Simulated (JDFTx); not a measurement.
An input for a modified build of JDFTx (Co(100), linear PCM (GLSSA13), water, 1 M NaF; bohr, hartree) and the course of its log:

```
lattice \
  4.6946188891 0.0000000000 0.0000000000 \
  0.0000000000 4.6946188891 0.0000000000 \
  0.0000000000 0.0000000000 43.4637008664
coords-type Lattice
ion Co 0.0000000000 0.0000000000 -0.1527526090 0
ion Co 0.5000000000 0.5000000000 -0.0763763040 0
ion Co 0.0000000000 0.0000000000 0.0000000000 0
ion Co 0.5000000000 0.5000000000 0.0763763040 0
ion Co 0.0000000000 0.0000000000 0.1527526090 0
ion-species pseudo/co_pbe_v1.2.upf
elec-cutoff 20 100
elec-ex-corr gga-PBE
coulomb-interaction Slab 001
coulomb-truncation-embed 0 0 0
kpoint-folding 10 10 1
elec-smearing Fermi 0.004
elec-n-bands 58
spintype z-spin
elec-initial-magnetization 8.5 no
initial-magnetic-moments Co 1.7 1.7 1.7 1.7 1.7
elec-initial-charge -0.0616
electronic-scf nIterations 100 energyDiffThreshold 1e-08 mixFraction 0.3
fluid LinearPCM
pcm-variant GLSSA13
fluid-solvent H2O
fluid-cation Na+ 1
fluid-anion F- 1
fluid-minimize nIterations 400 knormThreshold 1e-11
wavefunction read f0.wfns
elec-initial-eigenvals f0.eigenvals
fluid-initial-state f0.fluidState
dump-name f0_q0.$VAR
dump End State Ecomponents EigStats BandEigs Forces ElecDensity IonicPositions Fillings Kpoints Dtot FluidDebug BoundCharge FluidDensity
```

```
[one cycle in 5 is shown, and the last three; fluid-solver lines are left out]
	FillingsUpdate:  mu: -0.243316183  nElectrons: 84.938400  magneticMoment: [ Abs: 9.62208  Tot: +8.85211 ]
SCF: Cycle:  0   F: -741.683527549882683   dF: +1.736e+00   |Residual|: 5.944e-01   |deigs|: 2.836e-03
	FillingsUpdate:  mu: -0.210268640  nElectrons: 84.938400  magneticMoment: [ Abs: 9.47352  Tot: +8.79665 ]
SCF: Cycle:  5   F: -743.397518556945442   dF: -6.312e-03   |Residual|: 1.233e-01   |deigs|: 5.400e-03
	FillingsUpdate:  mu: -0.180091906  nElectrons: 84.938400  magneticMoment: [ Abs: 9.57390  Tot: +8.81709 ]
SCF: Cycle: 10   F: -743.421279205218298   dF: -3.194e-04   |Residual|: 5.691e-03   |deigs|: 5.163e-03
	FillingsUpdate:  mu: -0.172124924  nElectrons: 84.938400  magneticMoment: [ Abs: 9.60580  Tot: +8.83112 ]
SCF: Cycle: 15   F: -743.421467030405779   dF: -2.947e-05   |Residual|: 2.189e-03   |deigs|: 6.222e-04
	FillingsUpdate:  mu: -0.173866942  nElectrons: 84.938400  magneticMoment: [ Abs: 9.60249  Tot: +8.84064 ]
SCF: Cycle: 20   F: -743.421480127838663   dF: -1.174e-06   |Residual|: 4.159e-04   |deigs|: 1.182e-03
	FillingsUpdate:  mu: -0.173374874  nElectrons: 84.938400  magneticMoment: [ Abs: 9.60163  Tot: +8.84236 ]
SCF: Cycle: 25   F: -743.421482781637110   dF: +3.575e-08   |Residual|: 3.015e-04   |deigs|: 3.200e-04
	FillingsUpdate:  mu: -0.173522863  nElectrons: 84.938400  magneticMoment: [ Abs: 9.60120  Tot: +8.84144 ]
SCF: Cycle: 30   F: -743.421482937710266   dF: -8.422e-10   |Residual|: 1.480e-04   |deigs|: 2.194e-04
	FillingsUpdate:  mu: -0.173494661  nElectrons: 84.938400  magneticMoment: [ Abs: 9.60127  Tot: +8.84113 ]
SCF: Cycle: 35   F: -743.421482981116696   dF: -1.098e-08   |Residual|: 6.188e-05   |deigs|: 1.128e-04
	FillingsUpdate:  mu: -0.173504525  nElectrons: 84.938400  magneticMoment: [ Abs: 9.60131  Tot: +8.84111 ]
SCF: Cycle: 40   F: -743.421482968988585   dF: +1.640e-08   |Residual|: 1.290e-04   |deigs|: 3.689e-05
	FillingsUpdate:  mu: -0.173495460  nElectrons: 84.938400  magneticMoment: [ Abs: 9.60133  Tot: +8.84108 ]
SCF: Cycle: 45   F: -743.421482981511303   dF: -9.494e-08   |Residual|: 6.854e-05   |deigs|: 2.809e-05
	FillingsUpdate:  mu: -0.173497861  nElectrons: 84.938400  magneticMoment: [ Abs: 9.60132  Tot: +8.84108 ]
SCF: Cycle: 50   F: -743.421482981594750   dF: -1.932e-08   |Residual|: 5.995e-05   |deigs|: 8.521e-06
	FillingsUpdate:  mu: -0.173488874  nElectrons: 84.938400  magneticMoment: [ Abs: 9.60133  Tot: +8.84108 ]
SCF: Cycle: 55   F: -743.421482998872648   dF: -1.069e-08   |Residual|: 2.743e-05   |deigs|: 8.430e-06
	FillingsUpdate:  mu: -0.173489802  nElectrons: 84.938400  magneticMoment: [ Abs: 9.60133  Tot: +8.84108 ]
SCF: Cycle: 60   F: -743.421482968836585   dF: +3.073e-08   |Residual|: 9.079e-05   |deigs|: 3.465e-06
	FillingsUpdate:  mu: -0.173510926  nElectrons: 84.938400  magneticMoment: [ Abs: 9.60133  Tot: +8.84108 ]
SCF: Cycle: 65   F: -743.421482918874290   dF: +4.240e-08   |Residual|: 1.255e-04   |deigs|: 1.723e-05
	FillingsUpdate:  mu: -0.173488784  nElectrons: 84.938400  magneticMoment: [ Abs: 9.60133  Tot: +8.84108 ]
SCF: Cycle: 70   F: -743.421482998021929   dF: -1.905e-08   |Residual|: 3.026e-05   |deigs|: 1.443e-05
	FillingsUpdate:  mu: -0.173486168  nElectrons: 84.938400  magneticMoment: [ Abs: 9.60133  Tot: +8.84108 ]
SCF: Cycle: 75   F: -743.421483000180729   dF: -1.924e-08   |Residual|: 6.481e-06   |deigs|: 1.465e-05
	FillingsUpdate:  mu: -0.173486159  nElectrons: 84.938400  magneticMoment: [ Abs: 9.60133  Tot: +8.84108 ]
SCF: Cycle: 80   F: -743.421483000372859   dF: -1.621e-10   |Residual|: 6.647e-06   |deigs|: 1.689e-06
	FillingsUpdate:  mu: -0.173512199  nElectrons: 84.938400  magneticMoment: [ Abs: 9.60134  Tot: +8.84109 ]
SCF: Cycle: 85   F: -743.421482959479135   dF: +3.438e-09   |Residual|: 8.334e-05   |deigs|: 1.389e-05
	FillingsUpdate:  mu: -0.173488912  nElectrons: 84.938400  magneticMoment: [ Abs: 9.60133  Tot: +8.84108 ]
SCF: Cycle: 90   F: -743.421482999725981   dF: -7.846e-09   |Residual|: 6.471e-06   |deigs|: 1.082e-05
	FillingsUpdate:  mu: -0.173499379  nElectrons: 84.938400  magneticMoment: [ Abs: 9.60133  Tot: +8.84108 ]
SCF: Cycle: 95   F: -743.421482968957775   dF: +2.958e-08   |Residual|: 8.221e-05   |deigs|: 4.977e-06
	FillingsUpdate:  mu: -0.173514826  nElectrons: 84.938400  magneticMoment: [ Abs: 9.60133  Tot: +8.84108 ]
SCF: Cycle: 97   F: -743.421482937899441   dF: +5.772e-08   |Residual|: 1.072e-04   |deigs|: 2.855e-05
	FillingsUpdate:  mu: -0.173500231  nElectrons: 84.938400  magneticMoment: [ Abs: 9.60133  Tot: +8.84108 ]
SCF: Cycle: 98   F: -743.421482988984280   dF: -5.108e-08   |Residual|: 4.970e-05   |deigs|: 1.433e-05
	FillingsUpdate:  mu: -0.173484550  nElectrons: 84.938400  magneticMoment: [ Abs: 9.60133  Tot: +8.84108 ]
SCF: Cycle: 99   F: -743.421482991686730   dF: -2.702e-09   |Residual|: 5.262e-05   |deigs|: 1.559e-05
SCF: None of the convergence criteria satisfied after 100 iterations.
IonicMinimize: Iter:   0  F: -743.421482991686730  |grad|_K:  0.000e+00
IonicMinimize: Converged (|grad|_K<1.000000e-04).
```

This run gave no converged result. The loop ran out of cycles short of its threshold. It has stalled and not diverged: the last ten energies span 2e-07 Ha, so the total is near its end, but levels, forces and charges aren't shown converged.
